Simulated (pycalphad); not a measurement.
Phase fractions of Cr-53.4Al (at.%)

Computed with pycalphad from the COST 507 light-alloy database (1999), at 1 atm. The database dates from 1999; later assessments differ in places, in temperatures and in the compounds included. Amounts are mole fractions of atoms. Diffusion is slow at the low end, where real alloys seldom reach equilibrium.

| T (°C) | liquid | bcc | AL8CR5_H | AL8CR5_L | ALCR2 |
|---|---|---|---|---|---|
| 1527 | 1.000 | - | - | - | - |
| 1452 | 0.939 | 0.061 | - | - | - |
| 1377 | 0.683 | 0.317 | - | - | - |
| 1302 | - | 0.466 | 0.534 | - | - |
| 1227 | - | 0.450 | 0.550 | - | - |
| 1152 | - | 0.436 | 0.564 | - | - |
| 1077 | - | 0.405 | - | 0.595 | - |
| 1002 | - | 0.372 | - | 0.628 | - |
| 927 | - | 0.346 | - | 0.654 | - |
| 852 | - | - | - | 0.711 | 0.289 |
| 777 | - | - | - | 0.711 | 0.289 |
| 702 | - | - | - | 0.711 | 0.289 |
| 627 | - | - | - | 0.711 | 0.289 |
| 552 | - | - | - | 0.711 | 0.289 |
| 477 | - | - | - | 0.711 | 0.289 |
| 402 | - | - | - | 0.711 | 0.289 |
| 327 | - | - | - | 0.711 | 0.289 |
| 252 | - | - | - | 0.711 | 0.289 |

Database names, with the compositions (at.%) that they take in these runs: AL8CR5_H: Al 62 Cr 38; AL8CR5_L: Al 62 Cr 38; ALCR2: Cr 67 Al 33.
